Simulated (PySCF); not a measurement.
Gas-phase reaction: 3 AlH₂Cl + 5 C₃H₆ (propylene) ⇌ 3 Al(CH₃)₃ + C₄H₆ (butadiene) + CH₃CCl₃

Energies from PySCF, thermal terms from the rigid-rotor harmonic-oscillator model, ideal gas at 1 bar. † marks an energy on the PBE0/def2-TZVP geometry and frequencies; other levels use their own. MP2 freezes the core. 6-31G* has spherical d functions here. All species are closed-shell singlets. B3LYP is the form with VWN-RPA correlation. AlH₂Cl: computed as isolated molecules; such fragments, hydroxides, amides, oligomers or adducts are transient or little studied in the gas. MP2 isn't extrapolated to the basis-set limit.

MP2/def2-SVP† gives ΔH°(298 K) = 89 kJ.

**Question.** What do PBE0/def2-TZVP, B3LYP/6-31G*, HF/6-31G* give?

**Answer.** PBE0/def2-TZVP: 14 kJ; B3LYP/6-31G*: 110 kJ; HF/6-31G*: 240 kJ. For scale, ΔH°(298 K) is 89 kJ at this level, 24 kJ at ωB97M-V/def2-TZVP†, and runs from -101 to 241 kJ over the 18 levels computed.
